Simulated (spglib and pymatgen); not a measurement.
```yaml
crystal:
  lattice:
    - [7.40892, 0.00000, 0.00000]
    - [-3.70446, 6.41631, 0.00000]
    - [0.00000, 0.00000, 5.80894]
  atoms:
    - { symbol: Pm, position: [0.33333, 0.66667, 0.75000] }
    - { symbol: Pm, position: [0.66667, 0.33333, 0.25000] }
    - { symbol: Sm, position: [0.16653, 0.33306, 0.25000] }
    - { symbol: Sm, position: [0.83347, 0.66694, 0.75000] }
    - { symbol: Sm, position: [0.83347, 0.16653, 0.75000] }
    - { symbol: Sm, position: [0.16653, 0.83347, 0.25000] }
    - { symbol: Sm, position: [0.66694, 0.83347, 0.25000] }
    - { symbol: Sm, position: [0.33306, 0.16653, 0.75000] }
```

### Question
Give the reciprocal lattice vectors (with 2π) and the volume of the Brillouin zone.

### Answer
rows in 1/Å:
```
0.8481  0.4896  0.0000
0.0000  0.9793  0.0000
0.0000  0.0000  1.0816
```

Zone volume 0.8983 Å⁻³.

### Question
How many irreducible k-points remain of a Γ-centred 4×4×4 mesh, with time reversal?

### Answer
12 of 64.

The structure is the DFT-relaxed one (GGA, GGA+U or r2SCAN) of Materials Project entry mp-1186647. Worked out with spglib and pymatgen to 0.01 Å.
